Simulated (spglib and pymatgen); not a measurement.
**MgZn₃O₄: a form to analyse**

Space group Cm (No. 8); a = 11.796 Å, b = 3.254 Å, c = 5.616 Å, α = 90.00°, β = 118.40°, γ = 90.00°

```tsv
atom	site	symmetry	x	y	z
Mg	2a	m	0.2513	0.0000	0.9200
Zn	2a	m	0.2506	0.5000	0.4157
Zn	2a	m	0.4993	0.0000	0.8302
Zn	2a	m	0.4998	0.5000	0.3351
O	2a	m	0.0614	0.0000	0.7289
O	2a	m	0.0585	0.5000	0.2251
O	2a	m	0.3087	0.5000	0.1400
O	2a	m	0.3084	0.0000	0.6429
```

With the formal charges Mg +2, Zn +2, O -2, give the electrostatic site potentials and the Ewald energy per formula unit.

Ewald energy -191.52 eV per MgZn3O4 (-18479 kJ/mol). Potentials: Mg (2a) -24.24 V, Zn (2a at 0.251, 0.500, 0.416) -23.82 V, Zn (2a at 0.499, 0.000, 0.830) -23.85 V, Zn (2a at 0.500, 0.500, 0.335) -23.85 V, O (2a at 0.061, 0.000, 0.729) 23.97 V, O (2a at 0.058, 0.500, 0.225) 23.74 V, O (2a at 0.309, 0.500, 0.140) 24.11 V, O (2a at 0.308, 0.000, 0.643) 23.95 V (zero of potential: the cell average). This is the point-charge term alone, without repulsion, polarisation or covalency.

The structure is the DFT-relaxed one (GGA, GGA+U or r2SCAN) of Materials Project entry mp-1221958. Worked out with spglib and pymatgen to 0.01 Å.
